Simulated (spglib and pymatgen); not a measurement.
Simulated powder pattern, Fe Kα, λ = 1.93735 Å (kinematic, ideal powder, no thermal factors, no anomalous dispersion; the 14 strongest lines at most, above 1 %, up to 2θ = 90°):

| 2θ (°) | I/Imax (%) |
|---|---|
| 33.99 | 16 |
| 37.30 | 18 |
| 38.08 | 18 |
| 38.98 | 27 |
| 41.96 | 100 |
| 45.09 | 30 |
| 45.27 | 42 |
| 45.76 | 34 |
| 46.15 | 20 |
| 47.59 | 14 |
| 50.05 | 18 |
| 53.92 | 16 |
| 74.70 | 14 |
| 80.39 | 23 |

Question: To which candidate does the pattern belong?
(A) Lu6Co2Sn, Immm (No. 71), a = 9.1600 Å, b = 9.3666 Å, c = 9.6040 Å, α = β = γ = 90.00°
(B) Lu2Sn2O7, Fd-3m, origin choice 1 (No. 227), a = b = c = 10.2654 Å, α = β = γ = 90.00°
(C) Tm6Co2Sn, Immm (No. 71), a = 9.2534 Å, b = 9.4796 Å, c = 9.6756 Å, α = β = γ = 90.00°
(D) DyCoSn2, Cmcm (No. 63), a = 4.3462 Å, b = 18.5558 Å, c = 4.4268 Å, α = β = γ = 90.00°

Answer: A, Lu6Co2Sn, Immm (No. 71), a = 9.1600 Å, b = 9.3666 Å, c = 9.6040 Å, α = β = γ = 90.00°

Other candidates: Lu2Sn2O7, DFT-relaxed, Materials Project mp-15170; DyCoSn2, DFT-relaxed, Materials Project mp-20579; Tm6Co2Sn, DFT-relaxed, Materials Project mp-1208052.

Structure: Materials Project mp-1210568, relaxed with DFT. Analysis: spglib and pymatgen, 0.01 Å.
